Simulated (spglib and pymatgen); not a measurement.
**NaHf₂VF₁₁: a form to analyse**

```
CELL_PARAMETERS angstrom
      4.62458    -3.43018     0.00000
      4.62458     3.43018     0.00000
     -3.40891     0.00000     7.03505
ATOMIC_POSITIONS crystal
  Na 0.00000 0.00000 0.00000
  Hf 0.50368 0.50368 0.23423
  Hf 0.49632 0.49632 0.76577
  V  0.00000 0.00000 0.50000
  F  0.80170 0.22348 0.30671
  F  0.19830 0.77652 0.69329
  F  0.77652 0.19830 0.69329
  F  0.22348 0.80170 0.30671
  F  0.50000 0.50000 0.50000
  F  0.33242 0.66758 0.00000
  F  0.66758 0.33242 0.00000
  F  0.25417 0.25417 0.64853
  F  0.74583 0.74583 0.35147
  F  0.26869 0.26869 0.11170
  F  0.73131 0.73131 0.88830
```

Question: Give the reciprocal lattice vectors (with 2π) and the volume of the Brillouin zone.

Answer: rows in 1/Å:
```
 0.6793  -0.9159   0.3292
 0.6793   0.9159   0.3292
 0.0000   0.0000   0.8931
```

Zone volume 1.111 Å⁻³.

Question: Reduce the Γ-centred 8×8×6 Monkhorst–Pack mesh by symmetry and time reversal: how many points are left?

Answer: 114 of 384.

Structure: Materials Project mp-554121, relaxed with DFT. Analysis: spglib and pymatgen, 0.01 Å.
